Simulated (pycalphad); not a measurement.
# Effect of Cu content in Al-Cu-Mg

CALPHAD calculation (pycalphad, COST 507 light-alloy database (1999)), 1 atm. The data set is of 1999 and partly superseded. Phase fractions are per mole of atoms.

```csv
alloy,liquidus (°C),first solid,solidus (°C),phases at 187 °C
Al-7.356Cu-0.4315Mg (wt.%),?,fcc,?,?
Al-10.79Cu-0.4227Mg (wt.%),629,fcc,539,"fcc 0.85, ALCU_THETA 0.13, SPHASE 0.01"
Al-14.1Cu-0.4141Mg (wt.%),619,fcc,539,"fcc 0.80, ALCU_THETA 0.18, SPHASE 0.01"
Al-20.33Cu-0.3979Mg (wt.%),599,fcc,538,"fcc 0.70, ALCU_THETA 0.28, SPHASE 0.02"
Al-26.08Cu-0.383Mg (wt.%),578,fcc,536,"fcc 0.61, ALCU_THETA 0.38, SPHASE 0.02"
```

Q: Fill in the missing entries.

A: 
- Al-7.356Cu-0.4315Mg (wt.%), liquidus (°C): 639
- Al-7.356Cu-0.4315Mg (wt.%), solidus (°C): 540
- Al-7.356Cu-0.4315Mg (wt.%), phases at 187 °C: fcc 0.90, ALCU_THETA 0.09, SPHASE 0.01

Database names, with the compositions (at.%) that they take in these runs: ALCU_THETA: Al 67 Cu 32; SPHASE: Al 50 Cu 25 Mg 25.
